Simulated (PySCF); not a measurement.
CH₆SiSn, SMILES [CH3][Sn][SiH3] (connectivity only; charge and spin as stated), neutral, multiplicity 1. Atoms are numbered in the order given.

```xyz
9

Sn     0.4034    -0.5564     0.0000
C     -1.7856    -0.9886     0.0000
H     -2.2540    -0.5322    -0.8884
H     -2.2540    -0.5322     0.8884
H     -1.9852    -2.0700     0.0000
Si    -0.1469     2.0753     0.0000
H     -0.9730     2.4229     1.2042
H     -0.9730     2.4229    -1.2042
H      1.0401     2.9874     0.0000
```
Charge 0, spin multiplicity 1.

Geometry optimised at B3LYP-D3(BJ)/def2-SVP. The def2 effective core potentials stand for the cores of Sn; spin–orbit coupling is left out.

The numbers are results of C-PCM-M06-2X/def2-SVP in PySCF, not measurements.

The values are the electrostatic part of the solvation free energy, E(continuum) − E(gas) at the gas-phase geometry, in a cavity of scaled van der Waals radii (PySCF's table); cavitation and dispersion terms are not included. A continuum can't describe solvent molecules that bind to the metal. In vacuum the orbital gap is 4.87 eV. The dipole moment in vacuum is 1.30 D.

Task: Estimate the values in water (ε = 78.36), acetone (ε = 20.49), methanol (ε = 32.61). (The exact figures need the calculation; the answer reports its results.)

Result: 
| solvent | ε | ΔG(elec) (kcal/mol) | dipole (D) | gap (eV) |
|---|---|---|---|---|
| water | 78.36 | -2.7 | 1.81 | 5.12 |
| acetone | 20.49 | -2.6 | 1.79 | 5.11 |
| methanol | 32.61 | -2.7 | 1.80 | 5.11 |
